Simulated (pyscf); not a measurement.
# Elimination: H₃C–C(CH₃)(CH₃)–O–B(OH)–OH -> boric acid (HO–B(OH)–OH) + H₂C=C(CH₃)–CH₃

Gas phase, singlet surface, charge 0. Bonds broken: O2–C3, C4–H9. Bonds formed: O2–H9. Structures and frequencies: ωB97X-D3(BJ)/def2-SVP in PySCF.

Transition state (Å):

```xyz
19

B      0.3966    -2.0272     0.8220
O     -0.4828    -1.1621     1.3539
C     -0.5514     0.7493     0.3820
C     -1.8461     0.3973    -0.0867
C      0.6340     0.5942    -0.5152
C     -0.3978     1.5530     1.6317
O      0.1157    -2.7159    -0.3510
O      1.6741    -2.2205     1.3481
H     -1.5522    -0.6531     0.5395
H     -1.9514     0.1598    -1.1503
H     -2.7054     0.8724     0.3987
H      1.5622     0.4486     0.0533
H      0.7190     1.5236    -1.1063
H      0.4933    -0.2476    -1.2068
H     -0.4638     2.6190     1.3471
H     -1.2061     1.3318     2.3401
H      0.5722     1.3754     2.1127
H      0.8485    -3.2982    -0.5790
H      1.7354    -1.7598     2.1913
```

One imaginary mode, 1539i cm⁻¹; descent along it reached the two sides named, in the forms told below.

```json
[
 {"bond": "O2–C3", "change": "breaks", "reactant side (Å)": "1.438", "saddle": "2.145", "product side": "3.2"},
 {"bond": "C4–H9", "change": "breaks", "reactant side (Å)": "1.101", "saddle": "1.258", "product side": "2.292"},
 {"bond": "O2–H9", "change": "forms", "reactant side (Å)": "2.7", "saddle": "1.437", "product side": "0.970"}
]
```

Electronic energies relative to the reactant's lowest minimum found (kcal/mol):

```tsv
level	barrier	reaction energy	reverse barrier
ωB97X-D3(BJ)/def2-TZVP	66.1	+18.5	47.6
PBE/def2-TZVP	55.0	+12.2	42.8
r²SCAN/def2-TZVP	59.0	+16.2	42.9
B3LYP-D3(BJ)/def2-TZVP	60.0	+13.9	46.0
PBE0-D3(BJ)/def2-TZVP	62.8	+17.7	45.1
M06-2X/def2-TZVP	67.8	+17.4	50.4
ωB97M-D3(BJ)/def2-TZVP	63.5	+15.9	47.6
HF/def2-TZVP	76.2	+8.8	67.4
```

With ωB97M-D3(BJ)/def2-TZVP energies and thermal terms (ideal gas, 1 atm, RRHO with modes under 100 cm⁻¹ raised to 100, one conformer, R ln 2 for chiral ones without a mode under 150 cm⁻¹), in kcal/mol:

```csv
T (K),ΔH‡,ΔG‡,ΔH,ΔG
298,59.2,58.5,+13.7,+1.4
600,59.3,57.7,+13.3,-11.0
900,59.3,56.9,+12.5,-23.0
1200,59.1,56.1,+11.4,-34.7
```

On the product side the descent ends in a complex (not fully relaxed), 5.5 kcal/mol under the separated species and 53.1 kcal/mol under the saddle at ωB97X-D3(BJ)/def2-TZVP. This is the saddle that the search found; another between the same sides may lie lower.
